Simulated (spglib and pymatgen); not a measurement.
Dy$_{3}$CuGeS$_{7}$ in P6₃

Space group P6₃ (No. 173); a = b = 9.8843 Å, c = 5.8148 Å, α = β = 90.00°, γ = 120.00°

```csv
atom,site,symmetry,x,y,z
Dy,6c,1,0.3570,0.1311,0.2541
Cu,2a,3..,0.0000,0.0000,0.1957
Ge,2b,3..,0.3333,0.6667,0.3362
S,6c,1,0.0985,0.5183,0.4990
S,6c,1,0.1610,0.2590,0.2169
S,2b,3..,0.6667,0.3333,0.4572
```

Question: List all atoms of the conventional cell.

Answer: 24 atoms, in fractional coordinates:

| atom | x | y | z |
|---|---|---|---|
| Dy | 0.1311 | 0.7741 | 0.7541 |
| Dy | 0.2259 | 0.3570 | 0.7541 |
| Dy | 0.3570 | 0.1311 | 0.2541 |
| Dy | 0.6430 | 0.8689 | 0.7541 |
| Dy | 0.7741 | 0.6430 | 0.2541 |
| Dy | 0.8689 | 0.2259 | 0.2541 |
| Cu | 0.0000 | 0.0000 | 0.1957 |
| Cu | 0.0000 | 0.0000 | 0.6957 |
| Ge | 0.3333 | 0.6667 | 0.3362 |
| Ge | 0.6667 | 0.3333 | 0.8362 |
| S | 0.0985 | 0.5183 | 0.4990 |
| S | 0.4198 | 0.9015 | 0.4990 |
| S | 0.4817 | 0.5802 | 0.4990 |
| S | 0.5183 | 0.4198 | 0.9990 |
| S | 0.5802 | 0.0985 | 0.9990 |
| S | 0.9015 | 0.4817 | 0.9990 |
| S | 0.0980 | 0.8390 | 0.2169 |
| S | 0.1610 | 0.2590 | 0.2169 |
| S | 0.2590 | 0.0980 | 0.7169 |
| S | 0.7410 | 0.9020 | 0.2169 |
| S | 0.8390 | 0.7410 | 0.7169 |
| S | 0.9020 | 0.1610 | 0.7169 |
| S | 0.3333 | 0.6667 | 0.9572 |
| S | 0.6667 | 0.3333 | 0.4572 |

Coordinates from mp-558740 of the Materials Project (computed, not measured). (spglib and pymatgen; tolerance 0.01 Å.)
